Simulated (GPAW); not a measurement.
## ZnO monolayer, O vacancy: the scripts behind a bonding study

Short scripts, each with its output. The sheet lies in the middle of a cell with vacuum above and below.

**1. Relax the structure**

```text
cell
1.0
     9.870000000    0.000000000    0.000000000
     0.000000000   11.396894314    0.000000000
     0.000000000    0.000000000   10.000000000
Zn O
12 11
Direct
0.003291480 0.998926451 0.498943656
0.170202253 0.248664185 0.500638078
0.999346672 0.499326037 0.502267539
0.166752206 0.751022761 0.497798762
0.335158776 0.998800151 0.499754220
0.498598458 0.249303752 0.498625655
0.331069280 0.500411368 0.503319604
0.501503636 0.749663355 0.498224742
0.665375895 0.000335031 0.504200510
0.832619555 0.247995036 0.499301315
0.668553398 0.500501167 0.501770282
0.832729295 0.750857283 0.499848857
0.164492465 0.084852006 0.495396923
0.999494690 0.335899134 0.495879719
0.164437910 0.583030745 0.498244283
0.002319602 0.834915502 0.501004989
0.498103811 0.082863226 0.501060711
0.331620657 0.332155388 0.499974671
0.331819335 0.836303361 0.500101616
0.833576817 0.084416441 0.500600341
0.666243375 0.334362777 0.501677967
0.831804665 0.585531947 0.501025860
0.668959735 0.836000405 0.504371151
```

```python
from ase.constraints import FixSymmetry
from ase.filters import FrechetCellFilter
from ase.io import read, write
from ase.optimize import BFGS
from ase.parallel import parprint
from gpaw import GPAW, PW, FermiDirac

atoms = read("start.vasp")
atoms.calc = GPAW(mode=PW(400), xc="PBE", kpts={"size": (1, 1, 1), "gamma": True},
                 occupations=FermiDirac(0.05), maxiter=160, symmetry={"tolerance": 1e-5}, txt="relax.txt")
BFGS(atoms, maxstep=0.15).run(fmax=0.05, steps=35)
parprint("cell  %.4f %.4f %.4f  %.2f %.2f %.2f" % tuple(atoms.cell.cellpar()))
parprint("volume %.3f A^3, largest force %.3f eV/A, largest stress %.2f GPa" % (atoms.get_volume(), abs(atoms.get_forces()).max(), 160.218 * abs(atoms.get_stress()[[0, 1, 5]]).max()))
atoms.set_constraint()
write("relaxed.vasp", atoms, direct=True)
```

```console
$ OMP_NUM_THREADS=1 mpirun -n 4 gpaw python run.py > gpaw.log
```

```text
      Step        Energy          fmax
BFGS:    0      -75.882431        1.142763
BFGS:    1      -75.991746        0.758803
BFGS:    2      -76.097124        0.560672
BFGS:    3      -76.119583        0.541958
BFGS:    4      -76.250803        0.644145
BFGS:    5      -76.292538        0.528784
BFGS:    6      -76.323673        0.453509
BFGS:    7      -76.337476        0.276961
BFGS:    8      -76.345280        0.154718
BFGS:    9      -76.349899        0.151541
BFGS:   10      -76.352703        0.110800
BFGS:   11      -76.355114        0.096485
BFGS:   12      -76.357062        0.099882
BFGS:   13      -76.358621        0.105321
BFGS:   14      -76.360077        0.089559
BFGS:   15      -76.361630        0.082129
BFGS:   16      -76.363075        0.102599
BFGS:   17      -76.364162        0.085620
BFGS:   18      -76.364945        0.048999
cell  9.8700 11.3969 10.0000  90.00 90.00 90.00
volume 1124.873 A^3, largest force 0.041 eV/A, largest stress 12.79 GPa
```

Time: 2.9 min on 4 cores of Arm Neoverse V2 (shared host), peak memory 1 GiB.

**2. Build the all-electron density and subtract free atoms**

```text
cell
1.0
     9.870000000    0.000000000    0.000000000
     0.000000000   11.396894314    0.000000000
     0.000000000    0.000000000   10.000000000
Zn O
12 11
Direct
0.999944005 0.004139458 0.500056280
0.171054847 0.253521359 0.500381099
0.000110033 0.500021642 0.500436821
0.166420237 0.748952302 0.500017727
0.335075398 0.992939208 0.500077159
0.499997981 0.248739653 0.499926444
0.351763632 0.510890965 0.500347374
0.499871385 0.725167737 0.500049004
0.665132488 0.993068586 0.499803358
0.828673601 0.253538544 0.500144246
0.647440359 0.510991184 0.500125168
0.833759180 0.748979730 0.499786180
0.170788944 0.083628467 0.499646747
0.999759755 0.332697582 0.499419475
0.172196022 0.580764143 0.499512786
0.000016553 0.834442247 0.500393796
0.499942476 0.081478581 0.500054358
0.337794105 0.341426054 0.499763803
0.339939326 0.824155701 0.500420719
0.829083819 0.083821264 0.499864137
0.661813500 0.341573921 0.500432121
0.827632146 0.580703374 0.500083766
0.659980757 0.824302796 0.500435835
```

```python
import numpy as np
from ase.io import read
from ase.units import Bohr
from gpaw import GPAW, PW, FermiDirac
from gpaw.calculator import GPAW as OldGPAW
from gpaw.mpi import serial_comm, world
from scipy.special import erfc
from scipy.spatial import cKDTree

atoms = read("cell.vasp")
atoms.calc = GPAW(mode=PW(500), xc="PBE", kpts={"size": (2, 1, 1), "gamma": True},
                 occupations=FermiDirac(0.05), maxiter=160, symmetry={"tolerance": 1e-5}, txt="scf.txt")
atoms.get_potential_energy()
rho = atoms.calc.get_all_electron_density(gridrefinement=2)
moments = atoms.get_magnetic_moments() if atoms.calc.get_number_of_spins() == 2 else np.zeros(len(atoms))
total = atoms.get_magnetic_moment() if moments.any() else 0.0
if world.rank == 0:
    free = OldGPAW(mode=PW(500), xc="PBE", txt=None, communicator=serial_comm)
    neutral = atoms.copy()
    neutral.set_initial_magnetic_moments(None)
    free.initialize(neutral)
    free.set_positions(neutral)
    drho = rho - free.get_all_electron_density(gridrefinement=2)
    # GPAW starts from confined atoms: exchange their smooth part for that of the datasets' free atoms
    h = np.stack(np.meshgrid(*[np.fft.fftfreq(n, 1 / n) for n in drho.shape], indexing="ij"), -1)
    gabs = np.linalg.norm(h @ atoms.cell.reciprocal(), axis=-1)
    tails = np.fft.fftn(free.get_pseudo_density(gridrefinement=2))
    g, form, v0 = np.linspace(0, gabs.max(), 1500), {}, 0
    for e in set(atoms.symbols):
        idx = atoms.symbols.search(e)
        d = free.setups[idx[0]].data
        r, w = d.rgd.r_g * Bohr, d.rgd.r_g**2 * d.rgd.dr_g
        j0 = np.sinc(2 * g[:, None] * r)
        smooth = sum(f * p**2 for f, p in zip(d.f_j, d.phit_jg)) + np.sqrt(4 * np.pi) * d.nct_g
        full = sum(f * p**2 for f, p in zip(d.f_j, d.phi_jg)) + np.sqrt(4 * np.pi) * d.nc_g
        phase = sum(np.exp(-2j * np.pi * h @ s) for s in atoms.get_scaled_positions()[idx])
        tails -= np.interp(gabs, g, j0 @ (smooth * w)) * phase * drho.size / atoms.get_volume()
        form[e] = j0 @ (full * w)
        v0 += 2 * np.pi / 3 * 14.3996 * (full * w * r**2).sum() * len(idx)  # V A^3
    tails *= 0.5 * erfc((gabs - 1.8) / 0.25)  # the tails differ at long wavelengths alone
    drho += np.fft.ifftn(tails).real  # crystal minus superposed spherical free atoms
    np.save("drho.npy", drho)
    dv = atoms.get_volume() / drho.size
    print("grid", drho.shape, " electrons %.3f" % (rho.sum() * dv), " moved by bonding %.3f e" % (abs(drho).sum() * dv / 2))
    pts = np.indices(drho.shape).reshape(3, -1).T / drho.shape @ atoms.cell
    shifts = (np.indices((3, 3, 3)).reshape(3, -1).T - 1) @ atoms.cell
    images = (atoms.positions[None] + shifts[:, None]).reshape(-1, 3)
    dist, idx = cKDTree(images).query(pts, k=4)
    out = drho.ravel()[dist[:, 0] > 0.5]
    print("deformation density beyond 0.5 A of the nuclei: max %.3f, min %.3f e/A^3" % (out.max(), out.min()))
    tie = dist < dist[:, :1] + 1e-4
    q = -np.bincount((idx % len(atoms))[tie], (drho.ravel()[:, None] / tie.sum(1, keepdims=True) * tie)[tie], len(atoms)) * dv
    print("atom        x       y       z   Voronoi charge  moment")
    for a, s, c, m in zip(atoms, atoms.get_scaled_positions(), q, moments):
        print("%-2s%-3d %7.4f %7.4f %7.4f %10.3f %10.2f" % (a.symbol, a.index + 1, *s, c, m))
    np.savez("free.npz", g=g, **form)
    print("mean inner potential of superposed free atoms %.3f V" % (v0 / atoms.get_volume()))
    print("total magnetic moment %.3f muB" % total)
```

```console
$ OMP_NUM_THREADS=1 mpirun -n 4 gpaw python run.py > gpaw.log
```

```text
grid (108, 120, 108)  electrons 448.000  moved by bonding 6.555 e
deformation density beyond 0.5 A of the nuclei: max 0.227, min -0.141 e/A^3
atom        x       y       z   Voronoi charge  moment
Zn1    0.9999  0.0041  0.5001      0.453       0.00
Zn2    0.1711  0.2535  0.5004      0.457       0.00
Zn3    0.0001  0.5000  0.5004      0.458       0.00
Zn4    0.1664  0.7490  0.5000      0.441       0.00
Zn5    0.3351  0.9929  0.5001      0.456       0.00
Zn6    0.5000  0.2487  0.4999      0.449       0.00
Zn7    0.3518  0.5109  0.5003      0.337       0.00
Zn8    0.4999  0.7252  0.5000      0.315       0.00
Zn9    0.6651  0.9931  0.4998      0.456       0.00
Zn10   0.8287  0.2535  0.5001      0.458       0.00
Zn11   0.6474  0.5110  0.5001      0.330       0.00
Zn12   0.8338  0.7490  0.4998      0.441       0.00
O 13   0.1708  0.0836  0.4996     -0.457       0.00
O 14   0.9998  0.3327  0.4994     -0.458       0.00
O 15   0.1722  0.5808  0.4995     -0.463       0.00
O 16   0.0000  0.8344  0.5004     -0.457       0.00
O 17   0.4999  0.0815  0.5001     -0.455       0.00
O 18   0.3378  0.3414  0.4998     -0.460       0.00
O 19   0.3399  0.8242  0.5004     -0.461       0.00
O 20   0.8291  0.0838  0.4999     -0.457       0.00
O 21   0.6618  0.3416  0.5004     -0.460       0.00
O 22   0.8276  0.5807  0.5001     -0.464       0.00
O 23   0.6600  0.8243  0.5004     -0.460       0.00
mean inner potential of superposed free atoms 3.950 V
total magnetic moment 0.000 muB
```

Time: 1e+02 s.

[Outputs are excerpts: Python notices, other lines and further rows are left out; steps that failed or that the build refused (PBEsol, TPSS) are not shown.]

[Logs are printed without paths, hosts, clocks, repeated set-up lines and the standing remarks that a program may print on its own settings, such as how far it seeks lower states.]
